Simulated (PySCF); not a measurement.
Gas-phase reaction: Sb + 3 CH3 ⇌ Sb(CH3)3

Computed with PySCF and rigid-rotor harmonic-oscillator thermochemistry at 1 bar. † marks an energy on the PBE0/def2-TZVP geometry and frequencies. MP2 freezes the core. Open shells (unrestricted): Sb (multiplicity 4), CH3 (multiplicity 2); the rest are closed-shell singlets. B3LYP is the form with VWN-RPA correlation. Sb: scalar-relativistic def2 core potential, no spin-orbit coupling. MP2 isn't extrapolated to the basis-set limit; its ΔH°(298 K) is -605.0 kJ in def2-SVP and -683.0 kJ in def2-TZVPP. The harmonic model lacks anharmonicity and excited electronic states, which grow with temperature; levels with a mode under 35 cm⁻¹ are left out. Soft modes under 120 cm⁻¹ make the harmonic entropy rough for Sb(CH3)3.

ΔH° and ΔS° at 298 K: B3LYP/def2-TZVP† -630 kJ, -406 J/K; M06-2X/def2-TZVP† -623 kJ, -406 J/K; MP2/def2-SVP† -605 kJ, -406 J/K.

Problem. With the heat capacities included, give log10 K (1 bar) at 500, 600, 800, 1400, 2500 K from B3LYP/def2-TZVP†, M06-2X/def2-TZVP†, MP2/def2-SVP†.

Solution. 
| T (K) | B3LYP/def2-TZVP† | M06-2X/def2-TZVP† | MP2/def2-SVP† |
|---|---|---|---|
| 500 | 44.5 | 43.8 | 41.9 |
| 600 | 33.5 | 33.0 | 31.4 |
| 800 | 19.9 | 19.4 | 18.2 |
| 1400 | 2.5 | 2.2 | 1.5 |
| 2500 | -7.3 | -7.4 | -7.8 |
